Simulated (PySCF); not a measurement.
Gas-phase reaction: 2 GaI3 + GaCl3 → 3 GaCl + 3 I2

Computed with PySCF and rigid-rotor harmonic-oscillator thermochemistry at 1 bar. † marks an energy on the PBE0/def2-TZVP geometry and frequencies; other levels use their own. All species are closed-shell singlets. I: scalar-relativistic def2 core potential, no spin-orbit coupling. Ga: all electrons, no relativistic terms.

r2SCAN/def2-TZVP† gives ΔH°(298 K) = 757 kJ.

Task: What do M06-2X/def2-TZVP†, PBE0/def2-QZVP†, PBE0/def2-TZVP give?

Result: M06-2X/def2-TZVP†: 767 kJ; PBE0/def2-QZVP†: 695 kJ; PBE0/def2-TZVP: 711 kJ. For scale, ΔH°(298 K) is 757 kJ at this level, 693 kJ at ωB97M-V/def2-TZVP†, and runs from 516 to 886 kJ over the 18 levels computed.
